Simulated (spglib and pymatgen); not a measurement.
Space group Cmmm (No. 65); a = 4.058 Å, b = 21.470 Å, c = 4.075 Å, α = β = γ = 90.00°

```csv
atom,site,symmetry,x,y,z
Dy,4j,m2m,0.5000,0.3314,0.5000
Ni,4i,m2m,0.0000,0.3896,0.0000
Ge,4i,m2m,0.0000,0.2837,0.0000
Ge,4j,m2m,0.5000,0.0574,0.5000
Ge,4i,m2m,0.0000,0.0575,0.0000
```

How many optical modes are there at Γ, of which symmetry, and which show in IR and Raman spectra?

Point group mmm, 10 atoms in the primitive cell, 30 modes. Γ = 5Ag + 5B1g + 5B3g + 5B1u + 5B2u + 5B3u. Acoustic: B1u + B2u + B3u. IR active: 4B1u + 4B2u + 4B3u. Raman active: 5Ag + 5B1g + 5B3g. Silent: none. (Labels as in phonopy's character tables, standard setting.)

Which tensor components does the point group allow?


| Quantity | Result |
|---|---|
| Point group | mmm |
| Centre of inversion | yes |
| Chiral (Sohncke) group | no |
| Spontaneous polarisation | forbidden |
| Dielectric tensor | 3 independent; non-zero ε11, ε22, ε33 |
| Piezoelectric tensor | all zero |
| Elastic tensor | 9 independent; non-zero C11, C12, C13, C22, C23, C33, C44, C55, C66 |

(Cartesian frame: a along x, b in the xy plane; Voigt indices.)

The structure is the DFT-relaxed one (GGA, GGA+U or r2SCAN) of Materials Project entry mp-1087478. Analysis: spglib and pymatgen, 0.01 Å.
